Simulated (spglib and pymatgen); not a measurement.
Total pair distribution g(r) of the ideal crystal, all pairs weighted alike, broadened by a Gaussian of σ = 0.08 Å:

```json
[
 {"r (Å)": "1.9", "g(r)": "0.00"},
 {"r (Å)": "2.0", "g(r)": "0.09"},
 {"r (Å)": "2.1", "g(r)": "0.84"},
 {"r (Å)": "2.2", "g(r)": "1.60"},
 {"r (Å)": "2.3", "g(r)": "0.64"},
 {"r (Å)": "2.4", "g(r)": "0.05"},
 {"r (Å)": "2.5", "g(r)": "0.00"},
 {"r (Å)": "2.6", "g(r)": "0.00"},
 {"r (Å)": "2.7", "g(r)": "0.00"},
 {"r (Å)": "2.8", "g(r)": "0.00"},
 {"r (Å)": "2.9", "g(r)": "0.00"},
 {"r (Å)": "3.0", "g(r)": "0.01"},
 {"r (Å)": "3.1", "g(r)": "0.17"},
 {"r (Å)": "3.2", "g(r)": "1.00"},
 {"r (Å)": "3.3", "g(r)": "2.87"},
 {"r (Å)": "3.4", "g(r)": "4.42"},
 {"r (Å)": "3.5", "g(r)": "3.41"},
 {"r (Å)": "3.6", "g(r)": "1.53"},
 {"r (Å)": "3.7", "g(r)": "1.37"},
 {"r (Å)": "3.8", "g(r)": "1.75"},
 {"r (Å)": "3.9", "g(r)": "1.13"},
 {"r (Å)": "4.0", "g(r)": "0.47"},
 {"r (Å)": "4.1", "g(r)": "0.22"},
 {"r (Å)": "4.2", "g(r)": "0.61"},
 {"r (Å)": "4.3", "g(r)": "0.56"},
 {"r (Å)": "4.4", "g(r)": "0.33"},
 {"r (Å)": "4.5", "g(r)": "0.73"},
 {"r (Å)": "4.6", "g(r)": "1.49"},
 {"r (Å)": "4.7", "g(r)": "1.05"},
 {"r (Å)": "4.8", "g(r)": "1.05"},
 {"r (Å)": "4.9", "g(r)": "0.57"},
 {"r (Å)": "5.0", "g(r)": "0.09"},
 {"r (Å)": "5.1", "g(r)": "0.28"},
 {"r (Å)": "5.2", "g(r)": "0.85"},
 {"r (Å)": "5.3", "g(r)": "0.79"},
 {"r (Å)": "5.4", "g(r)": "0.74"},
 {"r (Å)": "5.5", "g(r)": "0.99"},
 {"r (Å)": "5.6", "g(r)": "2.39"},
 {"r (Å)": "5.7", "g(r)": "1.82"},
 {"r (Å)": "5.8", "g(r)": "0.32"},
 {"r (Å)": "5.9", "g(r)": "0.35"},
 {"r (Å)": "6.0", "g(r)": "1.53"}
]
```

**Question.** Pick the candidate that matches the pair distribution.
A. ZnSnP2, I-42d (No. 122), a = b = 5.6475 Å, c = 11.3243 Å, α = β = γ = 90.00°
B. K2ZnI4, P2₁/m (No. 11), a = 7.8400 Å, b = 8.2181 Å, c = 9.6842 Å, α = γ = 90.00°, β = 108.29°
C. K4ZnP2, R-3m, hexagonal axes (No. 166), a = b = 5.6362 Å, c = 26.0891 Å, α = β = 90.00°, γ = 120.00°
D. ZnGeP2, I-42d (No. 122), a = b = 5.4425 Å, c = 10.7295 Å, α = β = γ = 90.00°

**Answer.** C, K4ZnP2, R-3m, hexagonal axes (No. 166), a = b = 5.6362 Å, c = 26.0891 Å, α = β = 90.00°, γ = 120.00°

Other candidates: K2ZnI4, DFT-relaxed, Materials Project mp-1211403; ZnGeP2, DFT-relaxed, Materials Project mp-4524; ZnSnP2, DFT-relaxed, Materials Project mp-4175.

Structure: Materials Project mp-11719, relaxed with DFT. By spglib and pymatgen, symprec 0.01 Å.
